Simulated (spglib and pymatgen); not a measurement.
A powder of Y(CoGe)$_{2}$ is tetragonal.

Simulated powder pattern, Fe Kα, λ = 1.93735 Å (kinematic, ideal powder, no thermal factors, no anomalous dispersion; the 18 strongest lines at most, above 1 %, up to 2θ = 90°):

| 2θ (°) | I/Imax (%) |
|---|---|
| 22.23 | 6.7 |
| 30.69 | 1.3 |
| 40.79 | 21 |
| 44.66 | 100 |
| 45.35 | 2.4 |
| 46.94 | 89 |
| 59.06 | 71 |
| 62.62 | 30 |
| 63.91 | 1.3 |
| 65.54 | 27 |
| 76.97 | 43 |
| 77.47 | 1.8 |
| 84.93 | 22 |
| 88.38 | 24 |

### Question
What lattice and cell parameters give these lines?

### Answer
Centring I, a = 3.931 Å, b = 3.931 Å, c = 10.051 Å, α = 90.00°, β = 90.00°, γ = 90.00°. Lines: 22.23° (002), 30.69° (101), 40.79° (110), 44.66° (103), 45.35° (004), 46.94° (112), 59.06° (200), 62.62° (114), 63.91° (202), 65.54° (105), 76.97° (213), 77.47° (204), 84.93° (116), 88.38° (220). The structure behind the pattern has space group I4/mmm (No. 139); the lines alone need not fix it.

Structure: Materials Project mp-4908, relaxed with DFT. (spglib and pymatgen; tolerance 0.01 Å.)
